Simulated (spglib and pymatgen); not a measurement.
```cif
data_Ag28Yb8
_chemical_formula_sum 'Yb8 Ag28'
_space_group_name_H-M_alt 'Cmcm'
_space_group_IT_number 63
_space_group_name_Hall '-C 2c 2'
_cell_length_a 9.53231
_cell_length_b 5.54021
_cell_length_c 14.17867
_cell_angle_alpha 90.000
_cell_angle_beta 90.000
_cell_angle_gamma 90.000
loop_
_atom_site_label
_atom_site_type_symbol
_atom_site_symmetry_multiplicity
_atom_site_Wyckoff_symbol
_atom_site_fract_x
_atom_site_fract_y
_atom_site_fract_z
_atom_site_occupancy
Yb1 Yb 8 f 0.00000 0.17907 0.61552 1
Ag1 Ag 16 h 0.16338 0.32734 0.07580 1
Ag2 Ag 8 g 0.24876 0.07842 0.25000 1
Ag3 Ag 4 c 0.00000 0.32956 0.25000 1
```

Question: What layers does a cut along (001) meet, and what is the surface unit cell?

Answer: Surface mesh 5.513 Å × 5.513 Å, angle 119.7°, area 26.41 Å². The stacking repeats (up to a lateral shift) every 14.179 Å. Layers (atoms within 0.1 Å grouped), per mesh:

```csv
layer,height (Å),atoms,gap to next (Å)
1,0.00,Ag2,0.56
2,0.56,Yb,1.91
3,2.47,Ag3,1.91
4,4.38,Yb,0.56
5,4.94,Ag2,2.15
6,7.09,Ag2,0.56
7,7.65,Yb,1.91
8,9.56,Ag3,1.91
9,11.47,Yb,0.56
10,12.03,Ag2,2.15
```

Structure: Materials Project mp-569486, relaxed with DFT. Worked out with spglib and pymatgen to 0.01 Å.
